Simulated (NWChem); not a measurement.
```tsv
	SMILES	formula	geometry optimised at
A	[F][Be][SiH3]	BeSiH3F	PBE0/def2-SVP
B	[InH2][N]=C=O	CH2InNO	PBE0/def2-SVP
C	O=C=[N][AlH2]	CH2AlNO	PBE0/def2-SVP
D	N(B)=C=O	CH2BNO	PBE0/def2-SVP
```

Q: Rank by vertical ionisation energy (ΔSCF), lowest first, as NWChem gives it at PBE/def2-SVP; def2 core potentials past Kr. Flexible species stand in one conformer each, which need not be the lowest.

A: B (9.53 eV), C (9.99 eV), D (10.34 eV), A (10.72 eV)
